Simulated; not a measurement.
Starting geometry of a relaxation: [Ga(Me)3]+ (intended: bonds 3 C–Ga, 9 C–H), every atom displaced at random, sigma 0.30 A.

```xyz
13

Ga    -0.2179    -0.0739     0.3998
C     -0.8911    -1.7240    -0.0840
H     -0.9978    -2.9910    -1.0782
H     -2.4855    -0.8546    -0.4595
H     -1.4327    -1.4535     0.8218
C     -0.3734     1.3513    -1.3752
H      0.1626     2.0945    -1.2422
H      0.1230     2.9707    -0.5151
H     -1.3250     2.1352    -1.5732
C      1.3844    -0.8403     1.3845
H      2.4196     0.9482     1.3398
H      2.6074    -1.0779     0.4574
H      1.0265    -0.4845     1.9241
```
Charge +1, spin multiplicity 2.

Calculation: PBE/def2-TZVP, unrestricted.

After 56 energy evaluations the energy has fallen by 562.4 kcal/mol and the intended bonds are there. Against the start: Newly counted as bonds: C2–H3 (1.61 → 1.10 Å), C2–H4 (1.85 → 1.09 Å), C6–H8 (1.90 → 1.10 Å), C10–H11 (2.07 → 1.10 Å), C10–H12 (1.55 → 1.10 Å). The end point (Cs): minimum.

Final geometry:
Distances (Å): Ga1–C2 2.327, Ga1–C6 1.946, Ga1–C10 1.946, C2–H3 1.095, C2–H4 1.092, C2–H5 1.092, C6–H7 1.100, C6–H8 1.099, C6–H9 1.098, C10–H11 1.101, C10–H12 1.098, C10–H13 1.099; angles (°): C2–Ga1–C6 102.0, C2–Ga1–C10 102.0, C6–Ga1–C10 156.1, Ga1–C2–H3 96.2, Ga1–C2–H4 100.2, Ga1–C2–H5 100.3, H3–C2–H4 117.3, H3–C2–H5 117.4, H4–C2–H5 118.3, Ga1–C6–H7 107.7, Ga1–C6–H8 109.5, Ga1–C6–H9 110.4, H7–C6–H8 109.8, H7–C6–H9 110.0, H8–C6–H9 109.5, Ga1–C10–H11 107.7, Ga1–C10–H12 110.4, Ga1–C10–H13 109.5, H11–C10–H12 110.0, H11–C10–H13 109.8, H12–C10–H13 109.5.

At the end point <S²> = 0.75. Bonds are judged by distance (1.2 times the sum of covalent radii, 1.32 for bridging hydrogen, 1.5 where pieces are held stiffly; atoms across a flat four-ring of two O, N, S or halogen bridges, and doubly bridged s-block atoms, are not joined).
